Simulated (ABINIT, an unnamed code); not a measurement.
Planning a run of ABINIT 10.8.3 on CdS (Greenockite). The input:

```
acell 3*1.0 Angstrom
rprim 
  4.137000000025 -0.000000000006 0.000000000000
  -2.068500000008 3.582747095481 0.000000000000
  0.000000000000 0.000000000000 6.714400000000
ntypat 2
znucl 48 16
natom 4
typat 1 1 2 2
xred 
  0.666666666667 0.333333333333 0.000000000000
  0.333333333333 0.666666666667 0.500000000000
  0.666666666667 0.333333333333 0.375000000000
  0.333333333333 0.666666666667 0.875000000000
pp_dirpath "pseudos"
pseudos "Cd.upf, S.upf"
ecut 47
ngkpt 3 3 2
nshiftk 1
shiftk 0 0 0
kptopt 1
chksymbreak 0
istwfk *1
occopt 1
irdwfk 1
optdriver 3
nband 115
ecuteps 4.4
inclvkb 2
awtr 1
symchi 1
indata_prefix "in"
outdata_prefix "out"
tmpdata_prefix "tmp"
```

```sh
OMP_NUM_THREADS=1 mpirun -n 4 abinit run.abi > log
```

**Question.** Estimate wall time and host memory on 4 MPI ranks of Intel Xeon Platinum 8488C (Sapphire Rapids), shared host.

It took 55 s; on shared hardware allow 27 s to 1.8 min. Peak host memory was 1.4 GiB.

[Paths, hosts, dates, memory and timing lines, banners, echoed tables and standing remarks are left out of the program output.]

[Logs are printed without paths, hosts, clocks, repeated set-up lines and the standing remarks that a program may print on its own settings, such as how far it seeks lower states.]

[Runs of the session that timed out or met a known fault of the program may be left out.]

[Hosts, paths, dates, database ids (printed as entryN), source tags and the programs' standing remarks are cut or masked in the printed files.]

[G0W0 gaps are taken among the corrected bands and points alone; a level outside them can change the order at an edge.]

[Where the unnamed code stands beside ABINIT at settings called matched, ABINIT's density can come from a denser mesh and the files from another edition; pairs whose starting gaps differed by over 0.03 eV were left out, so agreement reads better than it is.]
